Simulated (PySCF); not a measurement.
Gas-phase reaction: H₃SiCCH + CH₃SiH₃ + CCl₄ = 2 SiCl₂ + C₄H₁₀ (isobutane)

Computed with PySCF and rigid-rotor harmonic-oscillator thermochemistry at 1 bar. † marks an energy on the PBE0/def2-TZVP geometry and frequencies; other levels use their own. All species are closed-shell singlets. The harmonic model lacks anharmonicity and excited electronic states, which grow with temperature; levels with a mode under 35 cm⁻¹ are left out. Internal rotation in CH₃SiH₃, C₄H₁₀ (isobutane) is treated as a harmonic vibration of one conformer, which makes the entropy rough.

```tsv
level	ΔE electronic, kJ	ΔH°(298 K), kJ	ΔS°(298 K), J/K	ΔG°(1200 K), kJ
BLYP/def2-TZVP†	-633	-575	24	-581
HF/def2-TZVP†	-643	-585	24	-591
PBE0/def2-TZVP	-657	-599	24	-605
r2SCAN/def2-TZVP†	-633	-575	24	-581
ωB97M-V/def2-TZVP†	-659	-601	24	-607
```
ΔH° is lowest at ωB97M-V/def2-TZVP† and highest at r2SCAN/def2-TZVP†. No reference value is set beside these.
